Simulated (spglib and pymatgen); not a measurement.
## Cs3Sb2I9 in P-3m1

```cif
data_Cs3I9Sb2
_chemical_formula_sum 'Cs3 Sb2 I9'
_space_group_name_H-M_alt 'P-3m1'
_space_group_IT_number 164
_space_group_name_Hall '-P 3 2"'
_cell_length_a 8.51747
_cell_length_b 8.51747
_cell_length_c 10.52962
_cell_angle_alpha 90.000
_cell_angle_beta 90.000
_cell_angle_gamma 120.000
loop_
_atom_site_label
_atom_site_type_symbol
_atom_site_symmetry_multiplicity
_atom_site_Wyckoff_symbol
_atom_site_fract_x
_atom_site_fract_y
_atom_site_fract_z
_atom_site_occupancy
Cs1 Cs 1 a 0.00000 0.00000 0.00000 1
Cs2 Cs 2 d 0.33333 0.66667 0.32864 1
Sb1 Sb 2 d 0.66667 0.33333 0.18810 1
I1 I 3 e 0.00000 0.50000 0.00000 1
I2 I 6 i 0.33564 0.16782 0.33660 1
```

Task: Do the factor-group analysis of the Γ-point phonons.

Result: Point group -3m, 14 atoms in the primitive cell, 42 modes. Γ = 4A1g + A2g + 5Eg + 2A1u + 7A2u + 9Eu. Acoustic: A2u + Eu. IR active: 6A2u + 8Eu. Raman active: 4A1g + 5Eg. Silent: A2g + 2A1u. (Labels as in phonopy's character tables, standard setting.)

Structure: Materials Project mp-541014, relaxed with DFT. Worked out with spglib and pymatgen to 0.01 Å.
